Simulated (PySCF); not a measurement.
HNa, triplet, at the geometry of the source list (a higher spin typed on purpose: for a closed-shell molecule this is an excited state) (in this run its highest filled SCF level lies above zero, so its values depend strongly on the basis, on diffuse functions most of all), atoms displaced at random by about 0.08 Å a coordinate. Base run: TPSS/STO-3G, gradient (PySCF).

Here is a job for PySCF.
```python
from pyscf import gto, scf, dft

mol = gto.Mole()
mol.atom = '''
    Na    0.40346066    0.03013817   -0.70260420
    H    -0.47993880   -0.09084122    0.75589985
'''
mol.basis = 'sto-3g'
mol.spin = 2
mol.verbose = 3
mol.build()

mf = dft.UKS(mol)
mf.xc = 'tpss'
mf.kernel()
g = mf.nuc_grad_method()
grad = g.kernel()
```

The coordinate followed is z of atom 2.

Each row names what was changed in the base input (with any setting that the change needs).

```tsv
change	dE/dx (Eh/bohr)	net force (Eh/bohr)
base	-0.057283	0.000020
grids.level = 5; grid_response = on	-0.057279	0.000000
density fitting = on; auxbasis_response = off	-0.057288	0.002671
finite difference step (bohr) = 0.2; conv_tol = 1e-11	-0.057579	-
grids.level = 1; grid_response = on	-0.057280	0.000000
finite difference step (bohr) = 1e-4; conv_tol = 1e-11	-0.057276	-
conv_tol = 1e-4	-0.057184	0.000018
finite difference step (bohr) = 0.05; conv_tol = 1e-11	-0.057297	-
conv_tol = 1e-11	-0.057283	0.000020
grids.level = 0; grid_response = on	-0.059937	0.000000
finite difference step (bohr) = 1e-5; conv_tol = 1e-11	-0.057276	-
grids.level = 5; grid_response = off	-0.057279	0.000001
```

The net force is zero for an exact gradient.

Open shells are given as the SCF converged; they aren't shown to be the lowest states, and a large step between rows can be another state.
